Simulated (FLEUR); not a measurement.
A self-consistent single point of a (001) slab of TiAl (cut from a parent of space group no. 123; 4 atoms in the cell) with FLEUR.

Method of the run: PBE, all-electron FLAPW (FLEUR, film geometry), scalar-relativistic valence.

The change in words: lattice scaled in the plane by 0.98; dVac: 18.87 bohr → 18.77 bohr; dTilda: 21.37 bohr → 21.27 bohr. Reference geometry:
```
AlTi
1.0
    2.86106     0.00000     0.00000
    0.00000     2.86106     0.00000
    0.00000     0.00000    20.09960
Ti Al
2 2
Cartesian
  1.43053   1.43053   7.00001
  1.43053   1.43053  11.06640
  0.00000   0.00000   9.03320
  0.00000   0.00000  13.09959
```

Reference input (self-consistent single point, DFT, PBE, all-electron FLAPW (FLEUR, film geometry), scalar-relativistic valence): Kmax = 4.1 1/bohr; GmaxXC = 14.3 1/bohr; xcFunctional = pbe; jspins = 1; l_soc = F; mode = hist; fermiSmearingEnergy = 0.00183747 Htr; mesh (inpgen div1-3) = 8 8 1; inpgen gamma flag = true; Gmax = 14.3 1/bohr; numbands = 0; maxIterBroyd = 99. This run's input differs from it in these lines:

```diff
@@ -3,4 +3,4 @@
 &input film=t /
-5.4066236056 0.0000000000 0.0000000000
-0.0000000000 5.4066236056 0.0000000000
+5.2984915870 0.0000000000 0.0000000000
+0.0000000000 5.2984915870 0.0000000000
 0.0000000000 0.0000000000 20.5265459040 17.5265459040
@@ -43,6 +43,6 @@
       <xi:include xmlns:xi="http://www.w3.org/2001/XInclude" href="sym.xml"> </xi:include>
-      <filmLattice scale="1.0" dVac="18.8700" dTilda="21.3700">
+      <filmLattice scale="1.0" dVac="18.7700" dTilda="21.2700">
          <bravaisMatrixFilm>
-            <row-1>    5.4066236056000001     0.0000000000000000</row-1>
-            <row-2>    0.0000000000000000     5.4066236056000001</row-2>
+            <row-1>    5.2984915870000000     0.0000000000000000</row-1>
+            <row-2>    0.0000000000000000     5.2984915870000000</row-2>
          </bravaisMatrixFilm>
```

The program printed (abridged):

```
 Iteration:     1   Distance:      11.61074576 me/bohr^3
 Iteration:     2   Distance:       9.88208796 me/bohr^3
 Iteration:     3   Distance:       7.38974066 me/bohr^3
 Iteration:     4   Distance:       6.59118715 me/bohr^3
 Iteration:     5   Distance:       4.10179079 me/bohr^3
   [... 31 lines left out ...]
 Iteration:    37   Distance:       0.00005303 me/bohr^3
 Iteration:    38   Distance:       0.00002418 me/bohr^3
 Iteration:    39   Distance:       0.00001589 me/bohr^3
 Iteration:    40   Distance:       0.00000685 me/bohr^3
 Reset of history
 Run finished successfully
 Stop message:
   Structural relaxation: new displacements generated

[file out, last iteration]
             iter=     41
[...]
          vacuum :                            -0.0010216408
 9990nmzxy=  100
 9992nmzdiff=  153
 9992nmzdiff=  153
          vacuum :                            -0.0165214363
          total density-effective poten   -3.4965772346E+03
          vacuum :                            -0.0137738871
          total charge density-energy d   -1.2162110148E+02
 Updated energy parameters for spin:           1
[...]
 fermi energy and band-weighting factors:

[...]
FERMIE:
          first approx. to ef    (T=0)  :  -0.155196 htr   (energy of the highest occ. eigenvalue)
          number of occ. states  (T=0)  :        226
          first approx. to seigv (T=0)  : -28.901334 htr
   [... lines left out ...]
FERHIS:  Fermi-Energy by histogram:
          bandgap                     :   0.000470 htr
          charge neutrality (T=0)     :   0.000000    (zero if the highest occ. eigenvalue is "entirely" occupied)
     EF_NEWTON:  Adjust Fermi-Energy by Newton-Method.
 Direct bandgap for spin            1 :    9.3197663549485221E-003  Htr
 ---->    free energy=                     -2193.2634486737 htr
   [... lines left out ...]
 TOTAL FORCE FOR ATOM TYPE=  2  X=  2.649   Y=  2.649   Z=  1.921
                       FX_TOT= 0.000000 FY_TOT= 0.000000 FZ_TOT= 0.007309
 TOTAL FORCE FOR ATOM TYPE=  3  X=  0.000   Y=  0.000   Z= -1.921
                       FX_TOT= 0.000000 FY_TOT= 0.000000 FZ_TOT=-0.008893
 TOTAL FORCE FOR ATOM TYPE=  4  X=  0.000   Y=  0.000   Z=  5.763
                       FX_TOT= 0.000000 FY_TOT= 0.000000 FZ_TOT=-0.005225
```

The run converged in 40 iterations. FLEUR gives forces in its relaxation mode, with a further iteration, so its stop message speaks of a relaxation. Against the reference run the free energy falls by 21.7 meV/atom and the largest force goes from 0.494 to 0.457 eV/Å.

The starting cell comes from a database of computed structures (which also holds hypothetical and non-ambient phases and stackings), without a prior relaxation at this level. The slab is cut from that crystal, and its faces are unrelaxed. Its lattice was rescaled in the plane by a random factor within 2.5 % of one. For this run, on top of that: lattice scaled in the plane by 0.98. Spin polarisation is off. Values depend on the basis (sphere radii, cutoffs, local orbitals), which need not be converged. The log's line on a gap gives a spacing of levels on this mesh, which the program prints for metals too.

Cost on one core of a shared machine: roughly 8 min.
